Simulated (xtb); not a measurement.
C4H5BO2, SMILES C=CB1OCC1=O. All values are semi-empirical tight-binding results from xtb (GFN2-xTB unless named), good for trends rather than for accurate numbers. Geometry: GFN2-xTB. The structure was generated by enumeration, and PubChem lists no compound with its InChIKey, so it may never have been made. The values are those of a single conformer.

```
Quantity                                        Result
---------------------------------------  -------------
point group as xtb finds it                         Cs
orbital gap                                    2.11 eV
dipole moment                                   1.74 D
zero-point energy                        52.9 kcal/mol
G − E(el) at 298.15 K (modified RRHO)    33.1 kcal/mol
static polarisability (D4 model)            62.8 bohr³
solvation energy, GFN2-xTB/ALPB(water)   -1.9 kcal/mol
solvation energy, GFN2-xTB/ALPB(ch2cl2)  -7.1 kcal/mol
```

**Question.** Give the IR lines (harmonic; lines under 4 % of the strongest left out, lines within 3 cm⁻¹ merged). (Estimate from the structure and the level; the computed values follow.)

**Answer.** ν (cm⁻¹): 149 (w), 469 (w), 611 (w), 629 (m), 928 (w), 937 (w), 984 (w), 1026 (m), 1031 (w), 1127 (m), 1206 (w), 1248 (m), 1309 (s), 1408 (w), 1423 (w), 1644 (m), 1837 (vs), 2959 (w), 2966 (w), 3040 (w), 3087 (w), 3117 (w) (against the strongest line: vs over 80 %, s over 45 %, m over 15 %, w over 4 %, vw less)
